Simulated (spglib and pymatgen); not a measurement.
```cif
data_Li15Sn6
_chemical_formula_sum 'Li15 Sn6'
_space_group_name_H-M_alt 'R-3m :H'
_space_group_IT_number 166
_space_group_name_Hall '-R 3 2"'
_cell_length_a 4.70711
_cell_length_b 4.70711
_cell_length_c 19.64787
_cell_angle_alpha 90.000
_cell_angle_beta 90.000
_cell_angle_gamma 120.000
loop_
_atom_site_label
_atom_site_type_symbol
_atom_site_symmetry_multiplicity
_atom_site_Wyckoff_symbol
_atom_site_fract_x
_atom_site_fract_y
_atom_site_fract_z
_atom_site_occupancy
Li1 Li 3 b 0.00000 0.00000 0.50000 1
Li2 Li 6 c 0.00000 0.00000 0.35475 1
Li3 Li 6 c 0.00000 0.00000 0.21424 1
Sn1 Sn 6 c 0.00000 0.00000 0.07338 1
```

Question: Describe the stacking of atomic layers parallel to (100) and the surface mesh of an ideal cut.

Answer: Surface mesh 4.707 Å × 19.648 Å, angle 90.0°, area 92.48 Å². The stacking repeats (up to a lateral shift) every 1.359 Å. Layers (atoms within 0.1 Å grouped), per mesh:

```json
[
 {"layer": "1", "height (Å)": "0.00", "atoms": "Li5 Sn2", "gap to next (Å)": "1.36"}
]
```

The structure is the DFT-relaxed one (GGA, GGA+U or r2SCAN) of Materials Project entry mp-30766. Worked out with spglib and pymatgen to 0.01 Å.
